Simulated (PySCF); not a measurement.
Computed IR spectrum (relative IR intensity) of a molecule C4H8O2. Geometry optimised at r2SCAN-D4/def2-SVP. Other conformers were not sampled. Calculation: r2SCAN-D4/def2-SVP in PySCF. No scaling factor is applied to the harmonic values.

```json
[
 {"ν (cm⁻¹)": "322", "relative intensity": "2.1"},
 {"ν (cm⁻¹)": "788", "relative intensity": "2.4"},
 {"ν (cm⁻¹)": "855", "relative intensity": "2.1"},
 {"ν (cm⁻¹)": "1040", "relative intensity": "2.6"},
 {"ν (cm⁻¹)": "1078", "relative intensity": "28"},
 {"ν (cm⁻¹)": "1116", "relative intensity": "9.4"},
 {"ν (cm⁻¹)": "1261", "relative intensity": "100"},
 {"ν (cm⁻¹)": "1325", "relative intensity": "6.2"},
 {"ν (cm⁻¹)": "1360", "relative intensity": "11"},
 {"ν (cm⁻¹)": "1375", "relative intensity": "24"},
 {"ν (cm⁻¹)": "1412", "relative intensity": "4.9"},
 {"ν (cm⁻¹)": "1437", "relative intensity": "4.5"},
 {"ν (cm⁻¹)": "1443", "relative intensity": "3.6"},
 {"ν (cm⁻¹)": "1456", "relative intensity": "2.8"},
 {"ν (cm⁻¹)": "1462", "relative intensity": "4.6"},
 {"ν (cm⁻¹)": "1481", "relative intensity": "3.4"},
 {"ν (cm⁻¹)": "1837", "relative intensity": "71"},
 {"ν (cm⁻¹)": "3043", "relative intensity": "4.6"},
 {"ν (cm⁻¹)": "3068", "relative intensity": "10"},
 {"ν (cm⁻¹)": "3143", "relative intensity": "5.3"},
 {"ν (cm⁻¹)": "3160", "relative intensity": "4.8"}
]
```

Problem. Identify the compound among the candidates.
A) C[C@H]1COCO1
B) CC1OCCO1
C) CCOC(C)=O
D) CCC1OCO1

Solution. C, CCOC(C)=O
